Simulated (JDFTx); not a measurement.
MgRh(100) slab cut from bulk MgRh (space group Pm-3m, indices of the conventional cell, lattice of the Materials Project entry mp-1172, not re-optimised): 5 atoms in 5 planes, a 1x1 cell of 9.53 Å² (|a| = 3.087, |b| = 3.087 Å), 6.0 Å between the outermost planes, Rh outermost, slab composition Mg2Rh3, cell height 22.2 Å, 8×8×1 k mesh, Fermi smearing 0.01 Ha, no spin polarisation. Whether this polymorph is the ambient one wasn't checked.

Profiles through the double layer of this slab, charged, in linear PCM (GLSSA13), water, 2 M NaCl; PBE, GBRV ultrasoft potentials, plane waves to 20/100 Ha, a modified build of JDFTx. z is the height above the outermost atoms, φ the plane-averaged electrostatic potential energy of an electron (zero in the bulk liquid), ρ_b the bound charge of solvent and ions, s the cavity shape function (0 in the solid, 1 in the liquid).

```csv
z (Å),n (e/Å³),s,φ (eV),ρ_b (10⁻³ e/Å³)
0.91,0.1667,0.00,-1.868,0.01
1.38,0.0405,0.00,-0.537,0.53
1.84,0.0120,0.01,-0.038,1.73
2.30,0.0039,0.24,0.017,2.72
2.76,0.0013,0.86,0.014,1.48
3.23,0.0005,1.00,0.012,0.53
3.69,0.0002,1.00,0.009,0.19
4.15,0.0001,1.00,0.008,0.08
4.61,0.0000,1.00,0.006,0.03
5.08,0.0000,1.00,0.005,0.02
5.54,0.0000,1.00,0.004,0.01
6.00,0.0000,1.00,0.003,0.01
6.46,0.0000,1.00,0.003,0.00
6.93,0.0000,1.00,0.002,0.00
7.39,0.0000,1.00,0.002,0.00
7.85,0.0000,1.00,0.001,0.00
```

Problem. Is the electrode positively or negatively charged, and roughly by how much?

Solution. Negatively: σ = -5.4 μC/cm² per face. The liquid's bound charge is of the opposite sign overall, and far from the surface φ decays with the screening length (2.1 Å).
